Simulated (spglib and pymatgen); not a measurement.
Simulated powder pattern, Cu Kα1, λ = 1.54056 Å (kinematic, ideal powder, no thermal factors, no anomalous dispersion; the 14 strongest lines at most, above 1 %, up to 2θ = 90°):

```csv
2θ (°),I/Imax (%)
20.72,52
29.46,100
33.03,91
36.29,20
39.31,42
42.15,18
47.41,80
52.26,91
54.57,35
69.31,32
73.22,16
77.05,18
80.83,15
84.56,20
```

**Question.** Which structure gives this pattern?
(A) Nd2As4O9, P-1 (No. 2), a = 6.9018 Å, b = 7.6715 Å, c = 9.6154 Å, α = 96.44°, β = 103.77°, γ = 104.51°
(B) Nd(As3Os)4, Im-3 (No. 204), a = b = c = 8.5678 Å, α = β = γ = 90.00°
(C) Nd2Ni12As7, P-6 (No. 174), a = b = 9.3661 Å, c = 3.8682 Å, α = β = 90.00°, γ = 120.00°
(D) Nd(BOs)4, P4₂/n, origin choice 1 (No. 86), a = b = 7.5984 Å, c = 3.9956 Å, α = β = γ = 90.00°

**Answer.** B, Nd(As3Os)4, Im-3 (No. 204), a = b = c = 8.5678 Å, α = β = γ = 90.00°

Other candidates: Nd(BOs)4, DFT-relaxed, Materials Project mp-15323; Nd2Ni12As7, DFT-relaxed, Materials Project mp-1191002; Nd2As4O9, DFT-relaxed, Materials Project mp-555063.

Coordinates from mp-1106351 of the Materials Project (computed, not measured). Analysis: spglib and pymatgen, 0.01 Å.
